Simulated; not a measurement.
Troubleshooting the program: a failed run on Al₂FeO₄ (P1, 14 atoms in the cell). The aim is a self-consistent single point with DFT, PBEsol, plane waves, default PAW files made with PBE.

Cell that was meant: a = 5.7670 Å, b = 5.7670 Å, c = 5.7670 Å, α = 60.00°, β = 60.00°, γ = 60.00°.

Part of the input:

Input for a build of the program from before 0.2:
```yaml
    - { symbol: O, position: [0.363094, 0.357133, 0.367419] }
    - { symbol: O, position: [0.891461, 0.329406, 0.884597] }
    - { symbol: O, position: [0.361575, 0.366279, 0.909179] }
basis:
  ecutwfc: 30
kpoints:
  mp_grid: { grid: [3, 3, 3] }
hamiltonian:
```

Output, abridged:

```
Error: inconsistent input (basis.ecutwfc, kpoints): the smallest per-k basis, n_pw = 46 plane waves (k-point 1, counted from 0 among those solved), caps n_bands there and cannot host the net starting moment |Σ_I m_I| = 8.0000 μB: with N_el = 92 the majority spin channel must hold (N_el + |M|)/2 = 50.0000 electrons at no more than one per band — at least 50 bands (46 bands cap the reachable moment at 2·n_bands − N_el = 0.0000 μB); raise basis.ecutwfc until the smallest per-k basis, which caps the automatic band count, holds at least 50 plane waves
```

Read the log: what does the program object to, and what is the fix?

The fault is this: a cutoff meant in Ry typed as a bare number, read as eV; here the program stops on it instead of giving results. To fix it, convert the value to the unit that the key expects. The program stopped before any SCF iteration.

An input that runs soundly differs in these lines (not the only fix; some lines may just follow from the change or write a value another way):
```diff
-basis:
-  ecutwfc: 30
```

With that input, the run converged in 24 iterations: free energy E − TS (on the zero of these files) -15496.2879 eV; Fermi level (on the code's own zero) 11.31 eV; pressure -2.64 GPa; largest force (vector length) 1.043 eV/Å; size of the cell's spin moment 0.02 μB (DFT, PBEsol, plane waves, default PAW files made with PBE).

On the sound input: the starting cell comes from a database of published, mostly measured structures (it also holds non-ambient and calculated ones), without a prior relaxation at this level. Its atoms were displaced at random from the sites of space group no. 227. The magnetic order is the one reached from the typed start; others were not searched systematically. The program warned that a starting moment was not kept. Forces in this geometry exceed 1 eV/Å. The program's pressure includes its estimate of the finite-basis (Pulay) stress. Without the estimate this run gives -3.46 GPa. Without a gap this mesh is coarse (it stands for a supercell whose shortest vector is 17 Å).
